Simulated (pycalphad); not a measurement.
Source of the numbers: pycalphad with the COST 507 light-alloy database (1999); pressure 1 atm. The data set is of 1999 and partly superseded. Diffusion is slow at the low end, where real alloys seldom reach equilibrium.

Molar enthalpy of Al-8Zr (at.%) in equilibrium (SER reference):

```tsv
T (K)	H (kJ/mol)	phases
1850	49.90	LIQUID
1775	47.47	LIQUID
1750	46.66	LIQUID
1725	45.85	LIQUID
1700	44.28	LIQUID + AL3ZR
1625	38.92	LIQUID + AL3ZR
1550	34.87	LIQUID + AL3ZR
1475	31.47	LIQUID + AL3ZR
1400	28.44	LIQUID + AL3ZR
1325	25.63	LIQUID + AL3ZR
1250	22.97	LIQUID + AL3ZR
1175	20.40	LIQUID + AL3ZR
1100	17.90	LIQUID + AL3ZR
1025	15.45	LIQUID + AL3ZR
950	13.01	LIQUID + AL3ZR
925	4.91	FCC_A1 + AL3ZR
900	4.07	FCC_A1 + AL3ZR
875	3.25	FCC_A1 + AL3ZR
800	0.87	FCC_A1 + AL3ZR
725	-1.40	FCC_A1 + AL3ZR
650	-3.59	FCC_A1 + AL3ZR
575	-5.72	FCC_A1 + AL3ZR
500	-7.78	FCC_A1 + AL3ZR
```

Cooling from 1725 K to 925 K, across the freezing range, releases 40.9 kJ/mol, or 1270 J/g. The slope is 32 J/(mol K) in the liquid and 33 J/(mol K) just below the solidus, where it includes any heat of precipitation. Liquidus 1713 K, solidus 934 K. Changes were sought between steps of 25 K, so a narrower field can be missed.

Database names, with the compositions (at.%) that they take in these runs: AL3ZR: Al 75 Zr 25. FCC_A1 is fcc.
